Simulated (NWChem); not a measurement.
Species: CHF2NOSi; SMILES F[Si]1(F)N=CO1

```xyz
7

F      0.0018    -1.2816     1.2773
Si    -0.0646    -0.3338     0.0000
F      0.0018    -1.2816    -1.2773
N     -1.1353     1.0501     0.0000
C     -0.0274     1.6995     0.0000
O      1.1080     0.9258     0.0000
H      0.1195     2.7894     0.0000
```
Atoms are numbered in this order, from 1.

Computed with NWChem. Medium grid unless said otherwise, to which SCAN and Minnesota functionals are sensitive. Geometry: optimised at PBE0/def2-SVP. B3LYP is NWChem's, with the RPA form of VWN correlation.

**Question.** Order these by “dipole (D)”, lowest first: OLYP/def2-SVP; B3LYP/def2-SVP; M06/def2-SVP.

**Answer.** OLYP/def2-SVP (1.06), B3LYP/def2-SVP (1.15), M06/def2-SVP (1.26)
